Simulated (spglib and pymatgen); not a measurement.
## RbTi₅Se₈ in C2/m

```cif
data_Rb2Se16Ti10
_chemical_formula_sum 'Rb2 Ti10 Se16'
_space_group_name_H-M_alt 'C2/m'
_space_group_IT_number 12
_space_group_name_Hall '-C 2y'
_cell_length_a 19.06555
_cell_length_b 3.66594
_cell_length_c 9.18739
_cell_angle_alpha 90.000
_cell_angle_beta 104.117
_cell_angle_gamma 90.000
loop_
_atom_site_label
_atom_site_type_symbol
_atom_site_symmetry_multiplicity
_atom_site_Wyckoff_symbol
_atom_site_fract_x
_atom_site_fract_y
_atom_site_fract_z
_atom_site_occupancy
Rb1 Rb 2 b 0.00000 0.50000 0.00000 1
Ti1 Ti 2 c 0.50000 0.50000 0.50000 1
Ti2 Ti 4 i 0.34638 0.00000 0.50556 1
Ti3 Ti 4 i 0.29096 0.00000 0.14982 1
Se1 Se 4 i 0.42676 0.00000 0.32806 1
Se2 Se 4 i 0.08784 0.00000 0.32253 1
Se3 Se 4 i 0.33725 0.50000 0.00300 1
Se4 Se 4 i 0.23986 0.00000 0.65891 1
```

**Question.** What layers does a cut along (110) meet, and what is the surface unit cell?

**Answer.** Surface mesh 9.187 Å × 9.707 Å, angle 103.9°, area 86.59 Å². The stacking repeats (up to a lateral shift) every 3.596 Å. Layers (atoms within 0.1 Å grouped), per mesh:

```
layer  height (Å)  atoms  gap to next (Å)
-----  ----------  -----  ---------------
1            0.00     Ti             0.32
2            0.32     Se             0.27
3            0.59     Se             0.28
4            0.86     Se             0.18
5            1.05     Ti             0.20
6            1.25     Ti             0.29
7            1.53     Se             0.26
8            1.80     Rb             0.26
9            2.06     Se             0.29
10           2.35     Ti             0.20
11           2.55     Ti             0.18
12           2.73     Se             0.28
13           3.01     Se             0.27
14           3.28     Se             0.32
```

Structure: Materials Project mp-975271, relaxed with DFT. (spglib and pymatgen; tolerance 0.01 Å.)
